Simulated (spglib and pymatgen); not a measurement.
**LaGePt structure problem**

```cif
data_Ge4La4Pt4
_chemical_formula_sum 'La4 Ge4 Pt4'
_space_group_name_H-M_alt 'I41md'
_space_group_IT_number 109
_space_group_name_Hall 'I 4bw -2'
_cell_length_a 4.27944
_cell_length_b 4.27944
_cell_length_c 15.08266
_cell_angle_alpha 90.000
_cell_angle_beta 90.000
_cell_angle_gamma 90.000
loop_
_atom_site_label
_atom_site_type_symbol
_atom_site_symmetry_multiplicity
_atom_site_Wyckoff_symbol
_atom_site_fract_x
_atom_site_fract_y
_atom_site_fract_z
_atom_site_occupancy
La1 La 4 a 0.00000 0.00000 0.24988 1
Ge1 Ge 4 a 0.00000 0.00000 0.66914 1
Pt1 Pt 4 a 0.00000 0.00000 0.83497 1
```

Q: Which lines does a powder of this crystal give with neutron radiation (λ = 1.5401 Å)?

A: Simulated powder pattern, neutron, λ = 1.5401 Å (kinematic, ideal powder, no thermal factors, coherent scattering alone; the 30 strongest lines at most, above 1 %, up to 2θ = 90°):

```
2θ (°)  d (Å)  I/Imax (%)       hkl
------  -----  ----------  --------
21.56   4.117          19     (101)
27.34   3.259          15     (103)
31.83   2.808         100     (112)
36.40   2.466          73     (105)
42.19   2.140          68     (200)
46.94   1.934          15     (116)
47.17   1.924          47     (107)
47.86   1.899         8.5     (211)
51.00   1.789        10.0     (213)
56.92   1.616          68     (215)
59.14   1.560         4.3     (109)
61.19   1.513          37     (220)
65.12   1.431          56     (217)
65.67   1.420         2.6     (301)
68.27   1.372         3.2     (303)
69.56   1.350          26  (1 1 10)
70.64   1.332          53     (312)
72.28   1.306         2.1  (1 0 11)
73.33   1.290          24     (305)
75.29   1.261         6.1     (219)
75.56   1.257          14  (0 0 12)
80.52   1.192          14     (316)
80.69   1.189          22     (307)
81.20   1.183         4.0     (321)
83.61   1.155         5.0     (323)
86.89   1.120         2.2  (1 0 13)
87.40   1.115         3.5  (2 1 11)
88.41   1.104          39     (325)
```

The structure is the DFT-relaxed one (GGA, GGA+U or r2SCAN) of Materials Project entry mp-1077797. (spglib and pymatgen; tolerance 0.01 Å.)
